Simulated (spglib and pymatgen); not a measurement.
```cif
data_Na16O24Ru8
_chemical_formula_sum 'Na16 Ru8 O24'
_space_group_name_H-M_alt 'C2/c'
_space_group_IT_number 15
_space_group_name_Hall '-C 2yc'
_cell_length_a 5.49646
_cell_length_b 9.48845
_cell_length_c 10.87913
_cell_angle_alpha 90.000
_cell_angle_beta 99.855
_cell_angle_gamma 90.000
loop_
_atom_site_label
_atom_site_type_symbol
_atom_site_symmetry_multiplicity
_atom_site_Wyckoff_symbol
_atom_site_fract_x
_atom_site_fract_y
_atom_site_fract_z
_atom_site_occupancy
Na1 Na 4 e 0.00000 0.08690 0.75000 1
Na2 Na 8 f 0.23820 0.08160 0.50200 1
Na3 Na 4 c 0.25000 0.25000 0.00000 1
Ru1 Ru 4 e 0.00000 0.58020 0.25000 1
Ru2 Ru 4 e 0.00000 0.24620 0.25000 1
O1 O 8 f 0.35330 0.22710 0.35300 1
O2 O 8 f 0.09630 0.41290 0.14970 1
O3 O 8 f 0.14590 0.09860 0.14570 1
```

**Question.** With the formal charges Na +1, Ru +4, O -2, give the electrostatic site potentials and the Ewald energy per formula unit.

**Answer.** Ewald energy -166.96 eV per Na2RuO3 (-16109 kJ/mol). Potentials: Na (4e) -13.33 V, Na (8f) -13.44 V, Na (4c) -13.53 V, Ru (4e at 0.000, 0.580, 0.250) -40.45 V, Ru (4e at 0.000, 0.246, 0.250) -40.44 V, O (8f at 0.353, 0.227, 0.353) 24.16 V, O (8f at 0.096, 0.413, 0.150) 24.27 V, O (8f at 0.146, 0.099, 0.146) 24.20 V (zero of potential: the cell average). This is the point-charge term alone, without repulsion, polarisation or covalency.

Coordinates from mp-556058 of the Materials Project (computed, not measured). Worked out with spglib and pymatgen to 0.01 Å.
